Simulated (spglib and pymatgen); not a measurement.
```
CELL_PARAMETERS angstrom
     -2.10553     2.10553    10.97335
      2.10553    -2.10553    10.97335
      2.10553     2.10553   -10.97335
ATOMIC_POSITIONS crystal
  Ba 0.00000 0.00000 0.00000
  Ba 0.81411 0.81411 0.00000
  Ba 0.18589 0.18589 0.00000
  Zr 0.59704 0.59704 0.00000
  Zr 0.40296 0.40296 0.00000
  O  0.09609 0.59609 0.50000
  O  0.90391 0.40391 0.50000
  O  0.59609 0.09609 0.50000
  O  0.40391 0.90391 0.50000
  O  0.50000 0.50000 0.00000
  O  0.69248 0.69248 0.00000
  O  0.30752 0.30752 0.00000
```

**Question.** Compute the reciprocal basis b1, b2, b3 (a_i·b_j = 2π δ_ij).

**Answer.** rows in 1/Å:
```
0.0000  1.4921  0.2863
1.4921  0.0000  0.2863
1.4921  1.4921  0.0000
```

Zone volume 1.275 Å⁻³.

**Question.** How many irreducible k-points remain of a Γ-centred 16×16×16 mesh, with time reversal?

**Answer.** 349 of 4096.

Coordinates from mp-755895 of the Materials Project (computed, not measured). Analysis: spglib and pymatgen, 0.01 Å.
